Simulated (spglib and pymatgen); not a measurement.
Space group I-42m (No. 121); a = 10.5369 Å, b = 10.5369 Å, c = 5.0112 Å, α = 90.00°, β = 90.00°, γ = 90.00°

```tsv
atom	site	symmetry	x	y	z
Nb	16j	1	0.2064	0.4191	0.2446
Si	4c	222.	0.0000	0.5000	0.0000
Sb	8i	..m	0.1519	0.1519	0.2242
Pd	2b	-42m	0.0000	0.0000	0.5000
```

Problem. Compute the powder pattern for Cu Kα radiation (λ = 1.54184 Å).

Solution. Simulated powder pattern, Cu Kα, λ = 1.54184 Å (kinematic, ideal powder, no thermal factors, no anomalous dispersion; the 30 strongest lines at most, above 1 %, up to 2θ = 90°):

| 2θ (°) | I/Imax (%) | hkl |
|---|---|---|
| 16.83 | 5.0 | (200) |
| 25.95 | 20 | (211) |
| 31.09 | 6.6 | (301) |
| 35.56 | 72 | (321) |
| 35.84 | 32 | (002) |
| 36.17 | 16 | (330) |
| 38.20 | 27 | (420) |
| 39.59 | 100 | (411) |
| 39.84 | 17 | (202) |
| 43.53 | 15 | (222) |
| 46.76 | 4.4 | (431)+(501) |
| 50.04 | 16 | (521) |
| 50.25 | 12 | (402) |
| 51.83 | 6.4 | (332) |
| 55.13 | 4.4 | (620) |
| 57.84 | 5.0 | (512) |
| 61.91 | 6.3 | (631) |
| 62.31 | 17 | (710)+(550) |
| 63.47 | 4.6 | (532) |
| 64.23 | 13 | (323) |
| 66.92 | 18 | (413) |
| 67.72 | 6.7 | (730) |
| 72.57 | 6.4 | (651) |
| 74.02 | 14 | (712)+(552) |
| 75.12 | 8.2 | (811)+(741) |
| 75.29 | 11 | (642) |
| 75.96 | 5.4 | (004) |
| 79.06 | 11 | (732) |
| 87.55 | 4.1 | (921)+(761) |
| 88.36 | 4.8 | (424) |

Structure: Materials Project mp-1220464, relaxed with DFT. Analysis: spglib and pymatgen, 0.01 Å.
